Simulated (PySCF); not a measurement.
Gas-phase reaction: SnH₃Cl + 2 Cl → SnHCl + 2 HCl

Computed with PySCF and rigid-rotor harmonic-oscillator thermochemistry at 1 bar. † marks an energy on the PBE0/def2-TZVP geometry and frequencies. CCSD(T) freezes the core. Open shells (unrestricted): Cl (multiplicity 2); the rest are closed-shell singlets. Spin-orbit splitting is ignored; it lowers the true energy and changes the entropy of Cl. Sn: scalar-relativistic def2 core potential, no spin-orbit coupling. SnH₃Cl, SnHCl: computed as isolated molecules; such fragments, hydroxides, amides, oligomers or adducts are transient or little studied in the gas. CCSD(T) isn't extrapolated to the basis-set limit.

CCSD(T)/def2-SVP† gives ΔH°(298 K) = -340 kJ.

Question: What do BLYP/def2-TZVP†, ωB97X-V/def2-TZVP†, r2SCAN/def2-TZVP† give?

Answer: BLYP/def2-TZVP†: -410 kJ; ωB97X-V/def2-TZVP†: -376 kJ; r2SCAN/def2-TZVP†: -390 kJ. For scale, ΔH°(298 K) is -340 kJ at this level, -392 kJ at ωB97M-V/def2-TZVP†, and runs from -488 to -240 kJ over the 18 levels computed.
